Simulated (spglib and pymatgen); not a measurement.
```cif
data_Cd2Zr2
_chemical_formula_sum 'Zr2 Cd2'
_space_group_name_H-M_alt 'P4/nmm :1'
_space_group_IT_number 129
_space_group_name_Hall 'P 4ab 2ab -1ab'
_cell_length_a 3.10285
_cell_length_b 3.10285
_cell_length_c 9.07332
_cell_angle_alpha 90.000
_cell_angle_beta 90.000
_cell_angle_gamma 90.000
loop_
_space_group_symop_operation_xyz
  'x, y, z'
  '-y+1/2, x+1/2, z'
  '-x, -y, z'
  'y+1/2, -x+1/2, z'
  'x+1/2, -y+1/2, -z'
  '-y, -x, -z'
  '-x+1/2, y+1/2, -z'
  'y, x, -z'
  '-x+1/2, -y+1/2, -z'
  'y, -x, -z'
  'x+1/2, y+1/2, -z'
  '-y, x, -z'
  '-x, y, z'
  'y+1/2, x+1/2, z'
  'x, -y, z'
  '-y+1/2, -x+1/2, z'
loop_
_atom_site_label
_atom_site_type_symbol
_atom_site_symmetry_multiplicity
_atom_site_Wyckoff_symbol
_atom_site_fract_x
_atom_site_fract_y
_atom_site_fract_z
_atom_site_occupancy
Zr1 Zr 2 c 0.50000 0.00000 0.12646 1
Cd1 Cd 2 c 0.00000 0.50000 0.38117 1
```

How many optical modes are there at Γ, of which symmetry, and which show in IR and Raman spectra?

Point group 4/mmm, 4 atoms in the primitive cell, 12 modes. Γ = 2A1g + 2Eg + 2A2u + 2Eu. Acoustic: A2u + Eu. IR active: A2u + Eu. Raman active: 2A1g + 2Eg. Silent: none. (Labels as in phonopy's character tables, standard setting.)

The structure is the DFT-relaxed one (GGA, GGA+U or r2SCAN) of Materials Project entry mp-1017540. Worked out with spglib and pymatgen to 0.01 Å.
